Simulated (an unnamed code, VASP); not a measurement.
# Cross-check of GdCuN2 between VASP and the unnamed code

One calculation is typed for both programs; each brings its own data sets. How far apart do they land? The two relaxations start from unlike cells of this crystal (the structure described is the unnamed code's start), so only their ends are compared.

Main program and level: unnamed code; plane waves, with VASP 6.6.1 beside it; PBEsol, DFT+U.

**1. Starting point**

It takes space group Amm2 (No. 38, orthorhombic). Conventional cell: a = 3.650 Å, b = 4.545 Å, c = 5.981 Å, α = 90.00°, β = 90.00°, γ = 90.00°. Gd has 8 N at 2.62 to 2.71 Å nearest. Nearest to Cu lie 4 N at 1.94 to 1.98 Å. Nearest to N lie 1 N at 1.41 Å and 2 Cu at 1.94 to 1.98 Å and 4 Gd at 2.62 to 2.71 Å. As first built, before any earlier steps moved the atoms or strained the cell (in the runner's words): invented: TbFeC2 (Amm2) with Cu for Fe, Gd for Tb, N for C. Farther neighbours and most contacts between anions are not listed.

**2. The unnamed code: relaxation of cell and atoms, PBEsol, DFT+U**

The unnamed code runs on its default PAW (the set named soft_2) files.

The relaxed volume is the usual yardstick between codes: in a stiff, nearly cubic crystal its relative difference is about their pressure difference at one cell divided by the bulk modulus.

Input file input.yaml:

```yaml
crystal:
  lattice:
    - [3.649553, 0.0, 0.0]
    - [0.0, 2.272325, 2.990709]
    - [0.0, -2.272325, 2.990709]
  atoms:
    - { symbol: Gd, position: [0.0, 0.99161469, 0.99161469], spin: 7.0 }
    - { symbol: Cu, position: [0.5, 0.39157178, 0.39157178], spin: 1.0 }
    - { symbol: "N", position: [0.5, 0.54588072, 0.85593272] }
    - { symbol: "N", position: [0.5, 0.85593272, 0.54588072] }
magnetization:
  spin_polarized: true
kpoints:
  mp_grid: { grid: [6, 6, 6] }
hamiltonian:
  xc: pbesol
  hubbard:
    sites:
      - { species: Cu, l: d, u_eff: 7.2 }
      - { species: Gd, l: f, u_eff: 7.2 }
    projectors: ortho-atomic
scf:
  occupations: { method: fermi_dirac, width: 0.05 }
output: {}
relax:
  cell: {}
  max_steps: 40
```

Run with:

```
$ dft run input.yaml --threads 4 --pin off --max-ram 8192MiB --backend cpu --events-out ev --progress --plain --runs-dir out
```

Numbers of over 12 decimals in the logs are rounded to 6 here.

Log:

```text
Engine: dft, aarch64-unknown-linux-gnu
Pseudopotentials: kind: paw
Pseudopotential: Gd, paw, valence charge 18, recommended cutoff 420 eV (normal), Gd.paw
Pseudopotential: Cu, paw, valence charge 19, recommended cutoff 420 eV (normal), Cu.paw
Pseudopotential: N, paw, valence charge 5, recommended cutoff 420 eV (normal), N.paw
Functional definition: PBEsol
  exchange = pbesol_x
  correlation = pbesol_c
Crystal: 4 atoms, lattice volume = 49.604 Å³
Basis set: ecut = 420 eV, 975 PW (Γ), exchange–correlation on 50×54×54 points (8 copies of the dense FFT grid, shifted against one another)
Bands: 33, of which v1, the nominal top of the filled ones, is band 24 counted from 1 (23 counted from 0)
Symmetry: 4 space group operations
Space group: Amm2 (ITA 38), of the structure as read, at distance tolerance 3.7e-5 Å
Magnetic group: BNS 38.187 (UNI 285), of the structure as read, at distance tolerance 3.7e-5 Å
k-points: 52 of 216 (time reversal used)
Non-local potential: Gd, projectors of the file, l = 0: 3, l = 1: 2, l = 2: 2, l = 3: 3
Non-local potential: Cu, projectors of the file, l = 0: 3, l = 1: 2, l = 2: 3, l = 3: 1
Non-local potential: N, projectors of the file, l = 0: 2, l = 1: 2, l = 2: 1
PAW form: soft (Blöchl's): semilocal exchange-correlation on the pseudo side does not see the compensation charge
PAW frozen core: Gd, regenerated for the run's functional, and the local potential with it (the file was generated under x = pbe(κ = 0.804, μ = 0.219515), c = pbe(β = 0.066725))
PAW frozen core: Cu, regenerated for the run's functional, and the local potential with it (the file was generated under x = pbe(κ = 0.804, μ = 0.219515), c = pbe(β = 0.066725))
PAW frozen core: N, regenerated for the run's functional, and the local potential with it (the file was generated under x = pbe(κ = 0.804, μ = 0.219515), c = pbe(β = 0.066725))
PAW one-centre angular grid: Gd, 590 points (default); XC on 64 Gauss nodes
PAW one-centre angular grid: Cu, 590 points (default); XC on 64 Gauss nodes
PAW one-centre angular grid: N, 110 points (default); XC on 64 Gauss nodes
Initial density: superposition of atomic densities (chi_scale 0.1, normalization cell, long waves kept (reshape's long-wave potential 0.00 eV rms))
Starting moments: Σ|m| = 8 μB on 2 of 4 sites
Initial wavefunctions: pseudopotential atomic-orbital guess
Functional: x = pbesol(κ = 0.804, μ = 0.123457), c = pbesol(β = 0.046)
SCF iter   1: F=—  HF=-16574.192596 eV  |F-HF|=—  |Δ(HF+E_count)|=         —  Δρ=1.01e-1 (↑8.77e-2 ↓1.01e-1)  dr2=1.54e1  dr2_m=3.00e-1  M=7.505 μB ∫|m|=7.549 μB  β_m=0.30  ethr=3.10e-3  ⟨swp⟩=5.5  Hψ=11621  notcnv=0
Mixer restart at iter 1: flushing history
preconditioner: auto → Kerker (q_TF=auto, 2.704 Å⁻¹)  [metal: Δε(μ)=0.005 eV  Ē_g=12.110 eV  σ=0.050 eV  W_gap=0.02  n_scr=16 (ndim 8)  ℏωp=32.1 eV  f_vac=0.000  D(μ)=2.99/eV (n_scr^D=26)]
spin=Collinear: Kerker preconditioning applied to the charge; magnetization (m = ρ↑ − ρ↓) channel mixes plain (no charge-response kernel on spin).
SCF iter   2: F=—  HF=-16572.579265 eV  |F-HF|=—  |Δ(HF+E_count)|=    1.61e0  Δρ=3.31e-2 (↑3.26e-2 ↓3.31e-2)  dr2=1.26e0  dr2_m=1.92e-1  M=7.327 μB ∫|m|=7.390 μB  β_m=0.31  ethr=3.10e-3  ⟨swp⟩=2.7  Hψ=7888  notcnv=0  defer=82
SCF iter   3: F=—  HF=-16572.406772 eV  |F-HF|=—  |Δ(HF+E_count)|=   1.72e-1  Δρ=2.70e-2 (↑2.37e-2 ↓2.70e-2)  dr2=7.63e-1  dr2_m=1.25e-1  M=7.318 μB ∫|m|=7.398 μB  β_m=0.46  ethr=2.67e-3  ⟨swp⟩=2.0  Hψ=5894  notcnv=0  defer=102
SCF iter   4: F=—  HF=-16572.639171 eV  |F-HF|=—  |Δ(HF+E_count)|=   2.32e-1  Δρ=1.22e-2 (↑7.33e-3 ↓1.22e-2)  dr2=6.70e-2  dr2_m=2.25e-2  M=7.269 μB ∫|m|=7.392 μB  β_m=0.61  ethr=1.62e-3  ⟨swp⟩=2.5  Hψ=6222  notcnv=0  defer=103
SCF iter   5: F=—  HF=-16572.777122 eV  |F-HF|=—  |Δ(HF+E_count)|=   1.38e-1  Δρ=6.94e-3 (↑6.15e-3 ↓6.94e-3)  dr2=6.34e-2  dr2_m=2.38e-4  M=7.243 μB ∫|m|=7.391 μB  β_m=0.64  ethr=1.43e-4  ⟨swp⟩=2.2  Hψ=7175  notcnv=0  defer=141
SCF iter   6: F=—  HF=-16572.770276 eV  |F-HF|=—  |Δ(HF+E_count)|=   6.85e-3  Δρ=3.73e-3 (↑2.55e-3 ↓3.73e-3)  dr2=1.62e-2  dr2_m=3.72e-4  M=7.250 μB ∫|m|=7.401 μB  β_m=0.73  ethr=1.35e-4  ⟨swp⟩=2.6  Hψ=5227  notcnv=0  defer=141
SCF iter   7: F=—  HF=-16572.768402 eV  |F-HF|=—  |Δ(HF+E_count)|=   1.87e-3  Δρ=6.62e-4 (↑4.90e-4 ↓6.62e-4)  dr2=1.14e-3  dr2_m=2.24e-5  M=7.249 μB ∫|m|=7.406 μB  β_m=0.86  ethr=3.45e-5  ⟨swp⟩=2.2  Hψ=4459  notcnv=0  defer=141
SCF iter   8: F=—  HF=-16572.768566 eV  |F-HF|=—  |Δ(HF+E_count)|=   1.65e-4  Δρ=3.14e-4 (↑3.14e-4 ↓3.08e-4)  dr2=1.54e-4  dr2_m=1.54e-6  M=7.248 μB ∫|m|=7.408 μB  β_m=0.93  ethr=2.43e-6  ⟨swp⟩=2.0  Hψ=5470  notcnv=0  defer=141
[...]
SCF converged after 7 iterations
Magnetization: 7.0868 μB (27.0434 up, 19.9566 down)
Absolute magnetization: 7.3074 μB (∫|ρ↑−ρ↓|, with the PAW one-centre terms)
Spin contamination: 0.0287 ħ² per cell (⟨S²⟩ above its minimum at these occupations)
Per-site moments (μB) at R_I (Å): [(6.967504, 1.046719), (-0.00277628, 0.807117), (-0.034301, 0.594584), (-0.034301, 0.594584)]
Free energy (F): -16573.059089 eV
Harris-Foulkes:  -16573.059089 eV  (|F-HF|=3.64e-12)
Internal energy: -16573.051260 eV  (E = F + TS)
E sigma→0 (E₀):  -16573.055174 eV
[...]
- { symbol: N, position: [0.5, 0.523153, 0.855904] }
    - { symbol: N, position: [0.5, 0.855904, 0.523153] }
--- Search for a lower minimum behind the relaxation: the rows below count on from the relaxation's ---
SCF iter   1: F=—  HF=-16574.381455 eV  |F-HF|=—  |Δ(HF+E_count)|=         —  Δρ=9.13e-2 (↑8.36e-2 ↓9.13e-2)  dr2=1.27e1  dr2_m=2.95e-1  M=7.438 μB ∫|m|=7.496 μB  β_m=0.30  ethr=3.10e-3  ⟨swp⟩=5.8  Hψ=11740  notcnv=0
[...]
preconditioner: auto → Kerker (q_TF=auto, 2.703 Å⁻¹)  [metal: Δε(μ)=0.054 eV  Ē_g=12.044 eV  σ=0.050 eV  W_gap=0.26  n_scr=20 (ndim 8)  ℏωp=32.0 eV  f_vac=0.000  D(μ)=1.80/eV (n_scr^D=16)]
spin=Collinear: Kerker preconditioning applied to the charge; magnetization (m = ρ↑ − ρ↓) channel mixes plain (no charge-response kernel on spin).
[...]
SCF iter   4: F=—  HF=-16572.962095 eV  |F-HF|=—  |Δ(HF+E_count)|=   2.15e-1  Δρ=1.16e-2 (↑7.38e-3 ↓1.16e-2)  dr2=7.53e-2  dr2_m=1.86e-2  M=7.111 μB ∫|m|=7.306 μB  β_m=0.61  ethr=1.74e-3  ⟨swp⟩=2.5  Hψ=6231  notcnv=0  defer=108
SCF iter   5: F=—  HF=-16573.066416 eV  |F-HF|=—  |Δ(HF+E_count)|=   1.04e-1  Δρ=6.00e-3 (↑5.97e-3 ↓6.00e-3)  dr2=5.26e-2  dr2_m=1.31e-4  M=7.084 μB ∫|m|=7.298 μB  β_m=0.64  ethr=1.60e-4  ⟨swp⟩=2.5  Hψ=7340  notcnv=0  defer=134
SCF iter   6: F=—  HF=-16573.060862 eV  |F-HF|=—  |Δ(HF+E_count)|=   5.55e-3  Δρ=3.30e-3 (↑2.53e-3 ↓3.30e-3)  dr2=1.47e-2  dr2_m=2.46e-4  M=7.087 μB ∫|m|=7.301 μB  β_m=0.72  ethr=1.12e-4  ⟨swp⟩=2.5  Hψ=5154  notcnv=0  defer=134
SCF iter   7: F=—  HF=-16573.058888 eV  |F-HF|=—  |Δ(HF+E_count)|=   1.97e-3  Δρ=5.39e-4 (↑5.07e-4 ↓5.39e-4)  dr2=1.08e-3  dr2_m=6.29e-6  M=7.086 μB ∫|m|=7.301 μB  β_m=0.86  ethr=3.14e-5  ⟨swp⟩=1.8  Hψ=4698  notcnv=0  defer=134
SCF iter   8: F=—  HF=-16573.059104 eV  |F-HF|=—  |Δ(HF+E_count)|=   2.16e-4  Δρ=3.80e-4 (↑3.04e-4 ↓3.80e-4)  dr2=1.90e-4  dr2_m=2.44e-6  M=7.087 μB ∫|m|=7.302 μB  β_m=0.93  ethr=2.30e-6  ⟨swp⟩=2.0  Hψ=5479  notcnv=0  defer=134
SCF iter   9: F=—  HF=-16573.059089 eV  |F-HF|=—  |Δ(HF+E_count)|=   1.54e-5  Δρ=7.75e-5 (↑7.75e-5 ↓7.34e-5)  dr2=1.54e-5  dr2_m=5.76e-7  M=7.087 μB ∫|m|=7.302 μB  β_m=0.97  ethr=4.05e-7  ⟨swp⟩=2.0  Hψ=4559  notcnv=0  defer=134
SCF iter  10: F=—  HF=-16573.059089 eV  |F-HF|=—  |Δ(HF+E_count)|=   5.72e-8  Δρ=3.44e-5 (↑2.46e-5 ↓3.44e-5)  dr2=1.47e-6  dr2_m=8.79e-8  M=7.087 μB ∫|m|=7.302 μB  β_m=0.89  ethr=3.28e-8  ⟨swp⟩=2.0  Hψ=5007  notcnv=0  defer=134
SCF iter  11: F=—  HF=-16573.059089 eV  |F-HF|=—  |Δ(HF+E_count)|=   5.40e-7  Δρ=3.86e-5 (↑3.59e-5 ↓3.86e-5)  dr2=1.91e-6  dr2_m=1.69e-9  M=7.087 μB ∫|m|=7.302 μB  β_m=0.75  ethr=3.13e-9  ⟨swp⟩=2.0  Hψ=5882  notcnv=0  defer=134
SCF iter  12: F=—  HF=-16573.059089 eV  |F-HF|=—  |Δ(HF+E_count)|=   4.82e-7  Δρ=9.34e-6 (↑8.73e-6 ↓9.34e-6)  dr2=1.67e-7  dr2_m=1.64e-10  M=7.087 μB ∫|m|=7.302 μB  β_m=0.87  ethr=3.13e-9  ⟨swp⟩=2.0  Hψ=5243  notcnv=0  defer=134
SCF iter  13: F=-16573.059089 eV  HF=-16573.059089 eV  |F-HF|=2.94e-8  |Δ(HF+E_count)|=   1.71e-8  Δρ=4.48e-6 (↑4.27e-6 ↓4.48e-6)  dr2=3.67e-8  dr2_m=7.45e-11  M=7.087 μB ∫|m|=7.302 μB  ethr=2.13e-10  ⟨swp⟩=1.4  Hψ=8743  notcnv=0
SCF 1 converged in 13 iterations: F = -16573.059089 eV  dr2 = 3.67e-8
a single-point calculation of the run's input, under the relaxation's own `scf.mixing.negative_modes` where the relaxation goes by `scf.lower_state_search: light` itself or types `scf.max_iter`, was made at the relaxed geometry, from the atoms, in 13 SCF iterations in all. It converged +0.0 meV from the relaxation's final energy, with moments (6.97, 0.00, -0.03, -0.03 Bohr magnetons, atom by atom), which does not count as lower, and the relaxation's result stands. No further magnetic order was relaxed to its end, and one can end lower (see `relax.adjacent_minimum`).
SCF converged after 7 iterations
Magnetization: 7.0868 μB (27.0434 up, 19.9566 down)
Absolute magnetization: 7.3074 μB (∫|ρ↑−ρ↓|, with the PAW one-centre terms)
Spin contamination: 0.0287 ħ² per cell (⟨S²⟩ above its minimum at these occupations)
Per-site moments (μB) at R_I (Å): [(6.967504, 1.046719), (-0.00277628, 0.807117), (-0.034301, 0.594584), (-0.034301, 0.594584)]
Free energy (F): -16573.059089 eV
Harris-Foulkes:  -16573.059089 eV  (|F-HF|=3.64e-12)
Internal energy: -16573.051260 eV  (E = F + TS)
E sigma→0 (E₀):  -16573.055174 eV
Entropy (-TS):   -0.007829 eV (-1.957 meV/atom)
Fermi energy:    15.514140 eV
--- Per-component energies (eV) ---
  E_band       = -357.192957
  E_kinetic    = 966.613535
  E_local      = -6935.496939  (includes V_loc(G=0)·N_el)
  E_nonlocal   = 783.205415
  E_hartree    = 3007.096764
  E_xc         = -440.336310
  E_vxc        = -520.641638  (∫ρ·V_xc dr)
  E_hubbard    = 1.075294  (on-site DFT+U / exact-exchange correction)
  E_vhub       = -58.246098  (the Hubbard potential's part of the band-sum identity)
  E_paw        = -8224.561908  (= ΣΔE_a)
  E_vpaw       = -606.821256  (= ΣTr[D̂ρ^β])
  E_aug_tail   = 0.000470  (compensation charges beyond the density's cutoff)
  E_ewald      = -5731.571151
  E_core_change = 0.923571  (= ΣΔE_core)
  E_smearing   = -0.007829  (= −TS)
  E_closure    = 0.000000  (closes the sum)
  Σ components = -16573.059089   (vs F -16573.059089, Δ=0.00e0)
--- Forces (eV/Å), atoms counted from 1 ---
  atom   1  Gd     0.00000000     0.00000000     0.00104688
  atom   2  Cu     0.00000000     0.00000000     0.00005916
  atom   3  N      0.00000000     0.00006868    -0.00055288
  atom   4  N      0.00000000    -0.00006868    -0.00055288
  max |Σ_I F_I| component: 2.73e-7 eV/Å
--- Stress (GPa, compression-positive) ---
        0.013741       0.000000       0.000000
        0.000000       0.000168       0.000000
        0.000000       0.000000       0.010447
  P = ⅓ Tr σ = 0.0081 GPa (0.081 kbar)
--- Relaxed structure (12 steps of the walk, 12 accepted, 3 SCFs on fresh bases) ---
  F+E_penalty+E_count = -16573.05908890 eV   max|allowed force component| = 1.047e-3 eV/Å   (the final SCF, on the basis selected at the relaxed cell)
  cell:  # Å, volume = 49.6775 Å³
    - [3.490165, 0.0, 0.0]
    - [0.0, 2.165906, 3.285825]
    - [0.0, -2.165906, 3.285825]
  atoms:
    - { symbol: Gd, position: [0, 1.015697, 1.015697] }
    - { symbol: Cu, position: [0.5, 0.390246, 0.390246] }
    - { symbol: N, position: [0.5, 0.523153, 0.855904] }
    - { symbol: N, position: [0.5, 0.855904, 0.523153] }
```

The job ended after 82 s (4 threads of Arm Neoverse V2, shared host; peak memory 0.58 GiB).

The column dr2 measures how far the density is from self-consistency, as an energy; F and HF (Harris–Foulkes) agree once it is small.

(Part 1 of 2 ends here.)

[Lines on the potential files, build, host, timing and source positions are cut from VASP's logs without a mark.]

[Logs are printed without paths, hosts, clocks, repeated set-up lines and the standing remarks that a program may print on its own settings, such as how far it seeks lower states.]

[Hosts, paths, dates, database ids (printed as entryN), source tags and the programs' standing remarks are cut or masked in the printed files.]

[VASP runs that did not converge can be left out without a line of their own.]
